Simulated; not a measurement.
DFT, PBE, plane waves, the program's default PAW files, spin-polarised: bcc Fe, atoms displaced (Fe16), 16 atoms, spin-polarised from a ferromagnetic start (3 μB on Fe). Basis and mesh were picked for this test and aren't claimed converged.

```json
{
 "cell": "5.73, 5.73, 5.73 Å; 90, 90, 90°",
 "distance_to_the_nearest_atom": "2.33 to 2.43 Å",
 "task": "single point",
 "k mesh": "4×4×4",
 "hamiltonian.xc": "pbe",
 "kind_of_files": "paw",
 "scf.occupations.method": "fermi_dirac",
 "scf.occupations.width": "0.1 eV",
 "output.forces": "true",
 "magnetization.spin_polarized": "true",
 "memory maximum (--max-ram)": "200GiB",
 "accuracy": "medium (default)",
 "basis.precision": "auto (default)",
 "basis.xc_grid": "2 (default)",
 "scf.eigensolver.kind": "auto (default)",
 "scf.convergence.dr2_threshold": "1e-07 (default)",
 "scf.lower_state_search": "light (default)",
 "k-points after symmetry (for each spin)": "36",
 "bands_at_the_start": "183",
 "electrons": "256",
 "plane waves at Γ": "3743",
 "cutoff (eV)": "420",
 "FFT grid": "40×40×40",
 "symmetry_operations": "1"
}
```

It runs on a single node (Arm Neoverse V2, 96 cores on 1 socket, no SMT, 1 L3 cache group).

Wall times, medians of two to five repeats, each run alone on the node (launch to exit). Processes are pinned to neighbouring cores unless said otherwise. The build: release build for Arm (Neoverse V2), one process with threads; another build can shift the numbers. Scratch files lie in a memory file system.

All on 88 threads. Base settings, kept where nothing else is said: scf.mixing.algorithm = auto (default), scf.mixing.preconditioner = auto (default) (scf.mixing.beta not set). The candidates, on 88 cores each, agree within 1.0 meV/atom in energy, 10 meV/Å in forces (largest component), 0.020 μB/atom in magnetization, 0.020 μB/atom in absolute magnetization:
A. scf.mixing.algorithm = broyden, scf.mixing.beta = 0.1
B. scf.mixing.algorithm = msr1
C. scf.mixing.algorithm = broyden, scf.mixing.preconditioner = none
D. the base settings
E. scf.mixing.algorithm = broyden, scf.mixing.beta = 0.3

Pick the fastest of these ways to run it.

B and D, at 11 s, level within 8 % or the scatter of repeats. At the other end A takes 1.8× as long.

```csv
candidate,wall time,repeats,"SCF iterations (all cycles of the run, searches included)"
B,11 s,3 runs within 1 %,15
D,11 s,3 runs within 1 %,15
C,15 s,2 runs within 1 %,20
E,16 s,2 runs within 1 %,23
A,20 s,2 runs within 1 %,29
```

From the slowest to the fastest: The largest move is in band solves (diag): 13 s to 6.9 s. The band solves carry the change: the iterations make 645730 against 328589 applications of H to a band, at 0.02 against 0.021 ms of diag time each. As resolved by the program: mixer Broyden against MSR1.

Keys are those of the program.
